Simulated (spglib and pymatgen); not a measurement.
Space group P6₃/mmc (No. 194); a = 4.472 Å, b = 4.472 Å, c = 7.464 Å, α = 90.00°, β = 90.00°, γ = 120.00°

```json
[
 {"atom": "Ce", "site": "2a", "symmetry": "-3m.", "x": "0.0000", "y": "0.0000", "z": "0.0000"},
 {"atom": "Zn", "site": "2d", "symmetry": "-6m2", "x": "0.6667", "y": "0.3333", "z": "0.2500"},
 {"atom": "Ga", "site": "2c", "symmetry": "-6m2", "x": "0.3333", "y": "0.6667", "z": "0.2500"}
]
```

Problem. Describe the stacking of atomic layers parallel to (101) and the surface mesh of an ideal cut.

Solution. Surface mesh 4.472 Å × 8.701 Å, angle 104.9°, area 37.61 Å². The stacking repeats (up to a lateral shift) every 3.438 Å. Layers (atoms within 0.1 Å grouped), per mesh:

```tsv
layer	height (Å)	atoms	gap to next (Å)
1	0.00	Zn	0.29
2	0.29	Ce	0.29
3	0.57	Zn	1.15
4	1.72	Ga	0.29
5	2.01	Ce	0.29
6	2.29	Ga	1.15
```

Structure: Materials Project mp-1018671, relaxed with DFT. Worked out with spglib and pymatgen to 0.01 Å.
